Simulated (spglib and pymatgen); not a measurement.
# Cs2NaHoCl6: one structure

Space group Fm-3m (No. 225); a = 10.8562 Å, b = 10.8562 Å, c = 10.8562 Å, α = 90.00°, β = 90.00°, γ = 90.00°

```csv
atom,site,symmetry,x,y,z
Cs,8c,-43m,0.2500,0.2500,0.2500
Na,4b,m-3m,0.5000,0.5000,0.5000
Ho,4a,m-3m,0.0000,0.0000,0.0000
Cl,24e,4m.m,0.0000,0.0000,0.2423
```

Question: Which reflections appear in the electron diffraction pattern down [111]?

Answer: one of each Friedel pair, out to 0.52 1/Å (kinematic intensities, thin crystal, no double diffraction; above 0.5 % of the strongest):

```
hkl      g (1/Å)  d (Å)  I (%)
-------  -------  -----  -----
2 0 -2     0.261  3.838     49
2 -2 0     0.261  3.838     49
0 2 -2     0.261  3.838     49
4 -2 -2    0.451  2.216     21
2 2 -4     0.451  2.216     21
2 -4 2     0.451  2.216     21
4 0 -4     0.521  1.919    100
4 -4 0     0.521  1.919    100
0 4 -4     0.521  1.919    100
```

The structure is the DFT-relaxed one (GGA, GGA+U or r2SCAN) of Materials Project entry mp-542951. Analysis: spglib and pymatgen, 0.01 Å.
